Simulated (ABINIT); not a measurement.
Input and output of a self-consistent single point for CdTe (R3m, 2 atoms in the cell) (ABINIT).

Method: PBE, PAW (JTH v2.0 PBE PAW) (plane waves; ABINIT).

```yaml
crystal:
  lattice:
    - [0.00000, 3.24972, 3.24972]
    - [3.24972, 0.00000, 3.24972]
    - [3.24972, 3.24972, 0.00000]
  atoms:
    - { symbol: Cd, position: [0.00444, 0.00444, 0.00444] }
    - { symbol: Te, position: [0.25000, 0.25000, 0.25000] }
```

Reference input (self-consistent single point, DFT, PBE, plane waves, PAW (JTH v2.0 PBE PAW)): pseudos = [Cd.GGA_PBE-JTH.xml, Te.GGA_PBE-JTH.xml]; ecut = 544 eV; pawecutdg = 1088 eV; pawxcdev = 0; ixc = 11; occopt = 3; tsmear = 0.05 eV; ngkpt = 3 3 3; nshiftk = 1; shiftk = 0 0 0; potentials = JTH v2.0 PBE PAW; nband = 14. This run's input differs from it in these lines:

```diff
@@ -23,3 +23,3 @@
 kptopt 1
-ngkpt 3 3 3
+ngkpt 13 13 13
 nshiftk 1
```

Output (repeated stretches shortened):

```
--- !BeginCycle
solver: {iscf: 17, nstep: 60, nline: 4, wfoptalg: 10, }
tolerances: {toldfe: 1.00E-09, }
...

     iter   Etot(hartree)      deltaE(h)  residm     nres2
 ETOT  1  -55.837975873796    -5.584E+01 1.568E-01 2.193E+00
 ETOT  2  -55.904680387557    -6.670E-02 2.527E-01 3.312E-01
 ETOT  3  -55.904103349765     5.770E-04 1.974E-01 1.116E-01
 ETOT  4  -55.904738887347    -6.355E-04 1.130E-01 5.420E-02
 ETOT  5  -55.905724292598    -9.854E-04 2.390E-01 6.380E-03
   [... 9 lines left out ...]
 ETOT 15  -55.905853153513    -2.829E-09 2.201E-02 7.232E-11
 ETOT 16  -55.905853154638    -1.125E-09 2.732E-02 1.161E-10
 ETOT 17  -55.905853155086    -4.487E-10 1.359E-02 2.544E-11
 ETOT 18  -55.905853155268    -1.815E-10 1.317E-02 5.498E-12
 At SCF step   18, etot is converged :
  for the second time, diff in etot=  1.815E-10 < toldfe=  1.000E-09

 Cartesian components of stress tensor (hartree/bohr^3)
  sigma(1 1)= -7.64347935E-05  sigma(3 2)= -1.60883392E-05
  sigma(2 2)= -7.64347935E-05  sigma(3 1)= -1.60883392E-05
  sigma(3 3)= -7.64347935E-05  sigma(2 1)= -1.60883392E-05

 ----iterations are completed or convergence reached----

 reduced coordinates (array xred) for    2 atoms
       0.004442000000      0.004442000000      0.004442000000
       0.250000000000      0.250000000000      0.250000000000
 cartesian forces (eV/Angstrom) at end:
    1     -0.14801760971530    -0.14801760971530    -0.14801760971530
    2      0.14801760971530     0.14801760971530     0.14801760971530
 frms,max,avg= 1.4801761E-01 1.4801761E-01   1.685E-05  1.685E-05  1.685E-05 e/A
   [... lines left out ...]
 Fermi (or HOMO) energy (eV) =  -2.27491   Average Vxc (eV)=  -8.36340
   [... lines left out ...]
'-kT*entropy'       : -6.41507397436815E-08
total_energy        : -5.59058520957725E+01
total_energy_eV     : -1.52127560139845E+03
...

-Cartesian components of stress tensor (GPa)         [Pressure=  2.2488E+00 GPa]
- sigma(1 1)= -2.24878889E+00  sigma(3 2)= -4.73335201E-01
- sigma(2 2)= -2.24878889E+00  sigma(3 1)= -4.73335201E-01
- sigma(3 3)= -2.24878889E+00  sigma(2 1)= -4.73335201E-01

 Calculation completed.
```

The run converged in 18 iterations. Against the reference run the free energy falls by 125 meV/atom, the pressure goes from 3.10 to 2.25 GPa, the largest force stays at 0.256 eV/Å and the gap on the mesh goes from 0.691 to 0.730 eV.

The starting cell has typed, rounded lattice constants, without a prior relaxation at this level. Its lattice was rescaled by up to half a per cent. One atom was moved a little off its site on purpose. Spin-orbit coupling is off.

Cost on one core of a shared machine: roughly 5 min.
